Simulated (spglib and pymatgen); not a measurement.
```cif
data_Ga24Lu8Ni2
_chemical_formula_sum 'Lu8 Ga24 Ni2'
_space_group_name_H-M_alt 'Im-3m'
_space_group_IT_number 229
_space_group_name_Hall '-I 4 2 3'
_cell_length_a 8.39309
_cell_length_b 8.39309
_cell_length_c 8.39309
_cell_angle_alpha 90.000
_cell_angle_beta 90.000
_cell_angle_gamma 90.000
loop_
_atom_site_label
_atom_site_type_symbol
_atom_site_symmetry_multiplicity
_atom_site_Wyckoff_symbol
_atom_site_fract_x
_atom_site_fract_y
_atom_site_fract_z
_atom_site_occupancy
Lu1 Lu 8 c 0.25000 0.25000 0.25000 1
Ga1 Ga 12 d 0.00000 0.25000 0.50000 1
Ga2 Ga 12 e 0.00000 0.00000 0.28775 1
Ni1 Ni 2 a 0.00000 0.00000 0.00000 1
```

Problem. Compute the powder pattern for Cu Kα radiation (λ = 1.54184 Å).

Solution. Simulated powder pattern, Cu Kα, λ = 1.54184 Å (kinematic, ideal powder, no thermal factors, no anomalous dispersion; the 30 strongest lines at most, above 1 %, up to 2θ = 90°):

```
2θ (°)  d (Å)  I/Imax (%)          hkl
------  -----  ----------  -----------
21.17   4.197          14        (200)
30.12   2.967          31        (220)
33.77   2.654         2.9        (310)
37.11   2.423         100        (222)
40.20   2.243         4.5        (321)
43.11   2.098          58        (400)
45.87   1.978         2.8  (330)+(411)
48.51   1.877          11        (420)
51.04   1.789         4.0        (332)
53.48   1.713          10        (422)
62.61   1.484          35        (440)
66.89   1.399         6.0  (442)+(600)
71.03   1.327         8.3        (620)
73.06   1.295         1.0        (541)
75.07   1.265          32        (622)
77.07   1.237         1.9        (631)
79.04   1.211          11        (444)
82.96   1.164         1.5        (640)
84.90   1.142         3.0  (633)+(721)
86.84   1.122         8.4        (642)
```

Structure: Materials Project mp-1106196, relaxed with DFT. By spglib and pymatgen, symprec 0.01 Å.
